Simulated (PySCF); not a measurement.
Gas-phase reaction: AlClF + AlOF = AlOCl + Al + 2 F

Computed with PySCF and rigid-rotor harmonic-oscillator thermochemistry at 1 bar. 'Table' is the NASA 1993 thermochemical table (part measured, part estimated). After a fit of one offset per element over all species, the range-separated, M06-2X, PBE0/def2-QZVP and CCSD(T)/def2-TZVPP enthalpies, where run, lie to one side of the table for AlClF (+54 kJ/mol), AlOF (+153 kJ/mol), AlOCl (+112 kJ/mol): a fault of the table's entry, another state or a shared error of the levels is possible; this was not checked at source. † marks an energy on the PBE0/def2-TZVP geometry and frequencies. Open shells (unrestricted): AlClF (multiplicity 2), Al (multiplicity 2), F (multiplicity 2); the rest are closed-shell singlets. Spin-orbit splitting is ignored; it lowers the true energy and changes the entropy of Al, F. For this reaction the table lies outside the span of B3LYP, CCSD(T), M06-2X, MP2, PBE0, r2SCAN, ωB97M-V, ωB97X-V in their largest bases here; which side is off was not settled. The table's entry may be an old estimate for AlClF, AlOF, AlOCl (not checked at source).

r2SCAN/def2-TZVP† gives ΔH°(298 K) = 1122.9 kJ.

Question: What does PBE0/def2-QZVP† give, and where does the table lie?

Answer: PBE0/def2-QZVP†: 1089.8 kJ. Table: 1211.5 kJ.
